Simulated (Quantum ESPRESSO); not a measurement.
Field gradients of GeTe(PbSe)2 from a PBE PAW density (pw.x of a modified build of Quantum ESPRESSO, JTH datasets) with the all-electron reconstruction of Petrilli and co-workers, 20 Ha, k-mesh 6×6×2 through Γ:

```
CELL_PARAMETERS angstrom
      4.32053     0.00000     0.00000
     -2.16027     3.74169     0.00000
      0.00000     0.00000    10.83392
ATOMIC_POSITIONS crystal
  Ge 0.00000 0.00000 0.00620
  Te 0.66667 0.33333 0.86465
  Pb 0.66667 0.33333 0.31332
  Pb 0.33333 0.66667 0.65422
  Se 0.33333 0.66667 0.16037
  Se 0.00000 0.00000 0.50123
```
The geometry is a computed Materials Project entry, not a measured one. It is GeTe(PbSe)2 in P3m1; whether this form has been observed was not checked. Stability against distortions was not tested.

Vzz is the sum of three terms, each taken along its main axis: the smooth valence density, the ions (nucleus and frozen core) with the augmentation charges of all other spheres, and the all-electron minus smooth density in the atom's own sphere. The split hangs on the datasets.  Cores are frozen. Te, Pb, Se had no test against all-electron runs. Spin–orbit coupling is left out, a limit on Te, Pb.

```csv
site,smooth valence density,ions and other spheres,own sphere,Vzz (a.u.)
Te (atom 2),-0.009,0.008,___,___
Pb1 (atom 3),-0.003,0.003,___,___
Pb2 (atom 4),-0.022,0.021,___,___
Se1 (atom 5),0.022,-0.028,___,___
Se2 (atom 6),-0.003,0.006,___,___
```

Problem. Fill in the missing entries.

Solution. 
- Te (atom 2), own sphere: -0.117
- Te (atom 2), Vzz (a.u.): -0.118
- Pb1 (atom 3), own sphere: 0.053
- Pb1 (atom 3), Vzz (a.u.): 0.053
- Pb2 (atom 4), own sphere: -0.203
- Pb2 (atom 4), Vzz (a.u.): -0.204
- Se1 (atom 5), own sphere: -0.210
- Se1 (atom 5), Vzz (a.u.): -0.215
- Se2 (atom 6), own sphere: 0.098
- Se2 (atom 6), Vzz (a.u.): 0.100
